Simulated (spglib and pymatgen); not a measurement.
## Sc2BC2 in I4/mmm

Space group I4/mmm (No. 139); a = b = 3.340 Å, c = 10.669 Å, α = β = γ = 90.00°

```csv
atom,site,symmetry,x,y,z
Sc,4e,4mm,0.0000,0.0000,0.3477
B,2a,4/mmm,0.0000,0.0000,0.0000
C,4e,4mm,0.0000,0.0000,0.1385
```

List all atoms of the conventional cell.

10 atoms, in fractional coordinates:

```json
[
 {"atom": "Sc", "x": "0.0000", "y": "0.0000", "z": "0.3477"},
 {"atom": "Sc", "x": "0.0000", "y": "0.0000", "z": "0.6523"},
 {"atom": "Sc", "x": "0.5000", "y": "0.5000", "z": "0.1523"},
 {"atom": "Sc", "x": "0.5000", "y": "0.5000", "z": "0.8477"},
 {"atom": "B", "x": "0.0000", "y": "0.0000", "z": "0.0000"},
 {"atom": "B", "x": "0.5000", "y": "0.5000", "z": "0.5000"},
 {"atom": "C", "x": "0.0000", "y": "0.0000", "z": "0.1385"},
 {"atom": "C", "x": "0.0000", "y": "0.0000", "z": "0.8615"},
 {"atom": "C", "x": "0.5000", "y": "0.5000", "z": "0.3615"},
 {"atom": "C", "x": "0.5000", "y": "0.5000", "z": "0.6385"}
]
```

Structure: Materials Project mp-10343, relaxed with DFT. Worked out with spglib and pymatgen to 0.01 Å.
